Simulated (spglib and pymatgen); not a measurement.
# Cs2Li3Br5: a form to analyse

Data:

```cif
data_Br5Cs2Li3
_chemical_formula_sum 'Cs2 Li3 Br5'
_space_group_name_H-M_alt 'P 1'
_space_group_IT_number 1
_cell_length_a 8.16893
_cell_length_b 8.16893
_cell_length_c 10.06445
_cell_angle_alpha 113.994
_cell_angle_beta 113.994
_cell_angle_gamma 30.864
loop_
_space_group_symop_operation_xyz
  'x, y, z'
loop_
_atom_site_label
_atom_site_type_symbol
_atom_site_fract_x
_atom_site_fract_y
_atom_site_fract_z
_atom_site_occupancy
Cs1 Cs 0.18770 0.18770 0.72659 1
Cs2 Cs 0.81230 0.81230 0.27341 1
Li1 Li 0.45239 0.45239 0.70713 1
Li2 Li 0.54761 0.54761 0.29287 1
Li3 Li 0.00000 0.00000 0.00000 1
Br1 Br 0.59770 0.59770 0.93788 1
Br2 Br 0.40230 0.40230 0.06212 1
Br3 Br 0.13079 0.13079 0.29764 1
Br4 Br 0.86921 0.86921 0.70236 1
Br5 Br 0.50000 0.50000 0.50000 1
```

Problem. Reduce this cell to its standard setting and name the space group.

Solution. Monoclinic, point group 2/m, Pearson symbol mS20; the primitive cell holds 10 atoms. Sites, in one of the equivalent choices of origin:

Space group C2/m (No. 12); a = 15.749 Å, b = 4.347 Å, c = 10.064 Å, α = γ = 90.00°, β = 114.95°

| atom | site | symmetry | x | y | z |
|---|---|---|---|---|---|
| Cs | 4i | m | 0.1877 | 0.0000 | 0.7266 |
| Li | 4i | m | 0.0476 | 0.5000 | 0.2929 |
| Li | 2a | 2/m | 0.0000 | 0.0000 | 0.0000 |
| Br | 4i | m | 0.4023 | 0.0000 | 0.0621 |
| Br | 4i | m | 0.1308 | 0.0000 | 0.2976 |
| Br | 2d | 2/m | 0.0000 | 0.5000 | 0.5000 |

The structure is the DFT-relaxed one (GGA, GGA+U or r2SCAN) of Materials Project entry mp-571409. Analysis: spglib and pymatgen, 0.01 Å.
